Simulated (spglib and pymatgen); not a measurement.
## Dy(Mo₃Se₄)₂: a form to analyse

```cif
data_Dy3Mo18Se24
_chemical_formula_sum 'Dy3 Mo18 Se24'
_space_group_name_H-M_alt 'R-3 :H'
_space_group_IT_number 148
_space_group_name_Hall '-R 3'
_cell_length_a 9.53122
_cell_length_b 9.53122
_cell_length_c 11.88913
_cell_angle_alpha 90.000
_cell_angle_beta 90.000
_cell_angle_gamma 120.000
loop_
_atom_site_label
_atom_site_type_symbol
_atom_site_symmetry_multiplicity
_atom_site_Wyckoff_symbol
_atom_site_fract_x
_atom_site_fract_y
_atom_site_fract_z
_atom_site_occupancy
Dy1 Dy 3 a 0.00000 0.00000 0.00000 1
Mo1 Mo 18 f 0.01782 0.17137 0.40522 1
Se1 Se 6 c 0.00000 0.00000 0.23666 1
Se2 Se 18 f 0.37944 0.00637 0.25060 1
```

Task: List the strongest reflections for Cu Kα radiation (λ = 1.54184 Å).

Result: Simulated powder pattern, Cu Kα, λ = 1.54184 Å (kinematic, ideal powder, no thermal factors, no anomalous dispersion; the 30 strongest lines at most, above 1 %, up to 2θ = 90°):

```csv
2θ (°),d (Å),I/Imax (%),hkl
13.06,6.780,44,(1 0 -1 1)
18.39,4.824,34,(0 1 -1 2)
18.62,4.766,33,(1 1 -2 0)
22.43,3.963,10,(0003)
22.81,3.899,16,(0 2 -2 1)
29.31,3.047,38,(1 1 -2 3)+(2 -1 -1 3)
29.60,3.018,39,(3 -1 -2 1)+(2 1 -3 1)
32.41,2.762,46,(3 -2 -1 2)+(1 2 -3 2)
32.54,2.751,48,(3 0 -3 0)
37.28,2.412,24,(0 2 -2 4)
39.44,2.285,43,(0 1 -1 5)
40.11,2.248,83,(4 -3 -1 1)+(1 3 -4 1)
41.98,2.152,57,(2 1 -3 4)+(3 -1 -2 4)
42.31,2.136,22,(3 1 -4 2)+(4 -1 -3 2)
44.36,2.042,100,(4 -2 -2 3)+(2 2 -4 3)
45.79,1.982,24,(0006)
48.69,1.870,16,(5 -2 -3 1)+(3 2 -5 1)
50.31,1.814,9.7,(1 3 -4 4)+(4 -3 -1 4)
50.59,1.804,21,(5 -3 -2 2)+(2 3 -5 2)
57.72,1.597,40,(3 2 -5 4)+(5 -2 -3 4)
60.80,1.524,14,(4 -2 -2 6)+(2 2 -4 6)
68.16,1.376,21,(6 0 -6 0)
68.83,1.364,13,(4 -3 -1 7)+(1 3 -4 7)
71.36,1.322,10,(2 5 -7 0)+(5 2 -7 0)
75.58,1.258,15,(1 5 -6 5)+(6 -5 -1 5)
82.51,1.169,10,(5 -3 -2 8)+(2 3 -5 8)
83.60,1.157,13,(5 3 -8 2)+(8 -3 -5 2)
83.71,1.155,17,(2 2 -4 9)+(4 -2 -2 9)
87.73,1.112,15,(7 -1 -6 5)+(6 1 -7 5)
89.39,1.096,22,(8 -5 -3 4)+(3 5 -8 4)
```

Structure: Materials Project mp-1104138, relaxed with DFT. Worked out with spglib and pymatgen to 0.01 Å.
